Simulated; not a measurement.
CH6OSSeSi (SMILES CS[Se]O[SiH3]), singlet, geometry from GFN2-xTB; PBE/pcseg-2.

Here is a job for the program.
Input for the program:
```yaml
crystal:
  periodic: [false, false, false]
  atoms:
    - {symbol: Se, position_ang: [0.55595981, -0.15459923, 0.94317790]}
    - {symbol: S, position_ang: [0.87075369, -1.23646220, -0.86168416]}
    - {symbol: C, position_ang: [-0.74259746, -2.06334173, -1.14570295]}
    - {symbol: H, position_ang: [-0.98440286, -2.69647670, -0.29848346]}
    - {symbol: H, position_ang: [-0.62041913, -2.66455018, -2.03978091]}
    - {symbol: H, position_ang: [-1.51112508, -1.31281884, -1.30103998]}
    - {symbol: O, position_ang: [-0.12605111, 1.45046852, 0.36403965]}
    - {symbol: Si, position_ang: [-1.37272997, 1.88847985, -0.58572593]}
    - {symbol: H, position_ang: [-1.13291257, 1.44162374, -1.96210459]}
    - {symbol: H, position_ang: [-1.28235518, 3.32806653, -0.40539282]}
    - {symbol: H, position_ang: [-2.62126470, 1.28150895, -0.11223640]}
basis:
  gaussian:
    orbitals: pcseg-2
hamiltonian:
  xc: pbe
```

Task: Predict the main parts of the log of this run.

Result: 
```
Functional definition: PBE
1504 factors; their error is unknown
mean field evaluation 1: about -87211.2590 eV, gradient 8.7e1 eV
mean field evaluation 2: about -87091.7264 eV, gradient 2.1e2 eV
mean field evaluation 4: about -87225.1077 eV, gradient 2.4e1 eV
mean field evaluation 8: about -87226.6956 eV, gradient 4.1e-1 eV
mean field evaluation 16: about -87226.6234 eV, gradient 1.1e-3 eV
mean field -87226.62336648 eV, -3205.5192843893 hartree, gradient 3.7e-5 eV, S^2 0.000000; 0 other end points of the search recorded, 0 dependent functions left out
reference -87226.62342294 eV, -3205.5192864641 hartree; 42, 42 occupied and 213, 213 virtual orbitals, 1504 factors
Total energy: -87226.62342294 eV, -3205.5192864641 hartree
```
